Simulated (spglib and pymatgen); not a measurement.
Simulated powder pattern, Cu Kα1, λ = 1.54056 Å (kinematic, ideal powder, no thermal factors, no anomalous dispersion; the 14 strongest lines at most, above 1 %, up to 2θ = 90°):

```csv
2θ (°),I/Imax (%)
24.45,57
24.71,16
28.42,16
30.38,27
31.58,23
34.20,29
34.67,73
35.61,52
35.81,83
35.92,43
37.39,17
44.39,100
56.78,17
65.94,15
```

Pick the candidate that matches the pattern.
A) Y2Si5Ir3, Ibam (No. 72), a = 9.9868 Å, b = 11.4628 Å, c = 5.8490 Å, α = β = γ = 90.00°
B) Y2Si5Rh3, C2/c (No. 15), a = 11.0808 Å, b = 11.7607 Å, c = 5.6672 Å, α = γ = 90.00°, β = 118.18°
C) Y2Si4Mo3, P2₁/c (No. 14), a = 6.8472 Å, b = 6.9145 Å, c = 6.7373 Å, α = γ = 90.00°, β = 108.84°
D) Y2Si3Rh, P6₃/mmc (No. 194), a = b = 8.1834 Å, c = 7.9729 Å, α = β = 90.00°, γ = 120.00°

B, Y2Si5Rh3, C2/c (No. 15), a = 11.0808 Å, b = 11.7607 Å, c = 5.6672 Å, α = γ = 90.00°, β = 118.18°

Other candidates: Y2Si5Ir3, DFT-relaxed, Materials Project mp-1189012; Y2Si3Rh, DFT-relaxed, Materials Project mp-1207724; Y2Si4Mo3, DFT-relaxed, Materials Project mp-2932.

The structure is the DFT-relaxed one (GGA, GGA+U or r2SCAN) of Materials Project entry mp-9882. (spglib and pymatgen; tolerance 0.01 Å.)
